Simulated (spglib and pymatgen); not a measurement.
Simulated powder pattern, Fe Kα, λ = 1.93735 Å (kinematic, ideal powder, no thermal factors, no anomalous dispersion; the 14 strongest lines at most, above 1 %, up to 2θ = 90°):

| 2θ (°) | I/Imax (%) |
|---|---|
| 13.58 | 21 |
| 22.59 | 31 |
| 32.92 | 27 |
| 35.31 | 28 |
| 36.39 | 29 |
| 37.32 | 43 |
| 42.92 | 26 |
| 42.93 | 45 |
| 54.12 | 33 |
| 56.40 | 31 |
| 57.07 | 100 |
| 60.11 | 22 |
| 66.09 | 24 |
| 67.91 | 28 |

### Question
Pick the candidate that matches the pattern.
(A) Ga7Pt3, Im-3m (No. 229), a = b = c = 8.7984 Å, α = β = γ = 90.00°
(B) Ce7Pt3, P6₃mc (No. 186), a = b = 9.9770 Å, c = 6.1765 Å, α = β = 90.00°, γ = 120.00°
(C) Mn3Ge, Pm-3m (No. 221), a = b = c = 3.6515 Å, α = β = γ = 90.00°
(D) Ge3Pt2, Pnma (No. 62), a = 16.3836 Å, b = 3.4687 Å, c = 6.2048 Å, α = β = γ = 90.00°

### Answer
D, Ge3Pt2, Pnma (No. 62), a = 16.3836 Å, b = 3.4687 Å, c = 6.2048 Å, α = β = γ = 90.00°

Other candidates: Mn3Ge, DFT-relaxed, Materials Project mp-20139; Ce7Pt3, DFT-relaxed, Materials Project mp-1182329; Ga7Pt3, DFT-relaxed, Materials Project mp-1188512.

Structure: Materials Project mp-542587, relaxed with DFT. Analysis: spglib and pymatgen, 0.01 Å.
